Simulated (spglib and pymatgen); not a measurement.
TbCuSb2 structure problem

TbCuSb₂: tetragonal, a = 4.2984 Å, b = 4.2984 Å, c = 9.8828 Å, α = 90.00°, β = 90.00°, γ = 90.00°.

Question: Compute d for (2 -2 1) and (3 3 -2) and their interplanar angle.

Answer: d(2 -2 1) = 1.502 Å, d(3 3 -2) = 0.993 Å, angle between normals 91.7°; both lie in the zone [1 7 12].

Question: Compute d for (-1 -2 3) and (012) and their interplanar angle.

Answer: d(-1 -2 3) = 1.660 Å, d(012) = 3.243 Å, angle between normals 104.6°; both lie in the zone [-7 2 -1].

Question: Compute d for (-1 1 2) and (-2 2 3) and their interplanar angle.

Answer: d(-1 1 2) = 2.589 Å, d(-2 2 3) = 1.380 Å, angle between normals 6.8°; both lie in the zone [-1 -1 0].

Structure: Materials Project mp-22485, relaxed with DFT. (spglib and pymatgen; tolerance 0.01 Å.)
